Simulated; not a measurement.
Process, species as SMILES: CC(C)C=O + 5 [H][H] (H2) -> 4 C (CH4) + O (H2O)

Quantity: energy of full hydrogenation (enthalpy at 298 K), in kcal/mol. Terms: spin-orbit terms left out; non-relativistic; 6-311+G** with 5d; frozen cores in correlated levels; LANL2DZ all-electron up to Ne; dispersion terms only where a functional's name holds one; six Cartesian d functions in 6-31G* and its kin unless marked 5d. CBS marks a two-point X^-3 extrapolation of the correlation energy; Hartree-Fock from the larger set. [CCSD(T)-MP2]/basis is that difference in the basis named. First-principles rows: single points at B3LYP-D3(BJ) geometries, with unscaled harmonic terms from B3LYP/6-31G* at its own minima.

Measured values: Active Thermochemical Tables 1.112 (ions: stationary electron), as tabulated in the package chemicals; CRC Handbook, as tabulated in the package chemicals; they hold spin-orbit and core effects, anharmonicity and other conformers. 

Value to compare with, the measured value: -77.5 kcal/mol.

```csv
level,program,energy of full hydrogenation (enthalpy at 298 K) (kcal/mol),error
B3LYP/STO-3G,unnamed code,-64.2,13.3
B3LYP/3-21G,unnamed code,-67.5,10.0
B3LYP/LANL2DZ,unnamed code,-90.9,-13.4
B3LYP/6-31G,unnamed code,-79.5,-2.0
B3LYP/6-31G*,unnamed code,-70.6,6.9
B3LYP/6-31+G*,unnamed code,-78.0,-0.5
B3LYP/6-31G**,unnamed code,-74.9,2.6
B3LYP/def2-SVP,unnamed code,-74.2,3.3
B3LYP/cc-pVDZ,unnamed code,-72.9,4.6
B3LYP/6-311+G**,unnamed code,-82.4,-4.9
B3LYP/def2-TZVPD,unnamed code,-81.0,-3.5
"RI-MP2/CBS(cc-pVTZ,cc-pVQZ)+[CCSD(T)-MP2]/cc-pVTZ",unnamed code,-77.6,-0.1
```

6 of the 10 habitual levels lie above the measured value; their mean absolute error is 6.2 kcal/mol, the median 4.8.

The sets are all those run for this method; left out are runs that failed, that the program found above a lower state of the same kind, or whose <S^2> lies over 0.5 above the pure value.
